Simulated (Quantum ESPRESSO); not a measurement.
## BaO (P6₃mc) under strain

```
CELL_PARAMETERS angstrom
      4.36116     0.00000     0.00000
     -2.18058     3.77688     0.00000
      0.00000     0.00000     6.60558
ATOMIC_POSITIONS crystal
  Ba 0.66667 0.33333 0.48968
  Ba 0.33333 0.66667 0.98968
  O  0.66667 0.33333 0.88532
  O  0.33333 0.66667 0.38532
```
The cell was made here from a computed Materials Project entry: atoms relaxed in the unchanged cell (PBE without dispersion, pw.x of a modified build of Quantum ESPRESSO, symmetry kept). The parent is BaO in P6₃mc; whether this form has been observed was not checked. Stability against distortions was not tested.

The last row's change in full: strained by +2 % along the unique axis and by -1 % across it, atoms relaxed (PBE, pw.x of Quantum ESPRESSO); the other rows go along the same path.

Method: field gradients by PBE PAW (JTH datasets; density from pw.x of Quantum ESPRESSO, gradients reconstructed from it by a script), 22.5 Ha, k-mesh 6×6×4 through Γ. Values are those of the named site's first atom. Cores are frozen. Against all-electron runs on small test molecules, this scheme's |Vzz| missed by −2 to +6 % on O. Ba had no test against all-electron runs. Spin–orbit coupling is left out, a limit on Ba.

Unchanged cell: Vzz Ba (a.u.) = 0.397.

Problem. How do these values move along the path (axial strain (%): -2, +2)?

Solution. 
```tsv
axial strain (%)	Vzz Ba (a.u.)
-2	0.479
0	0.397
+2	0.294
```
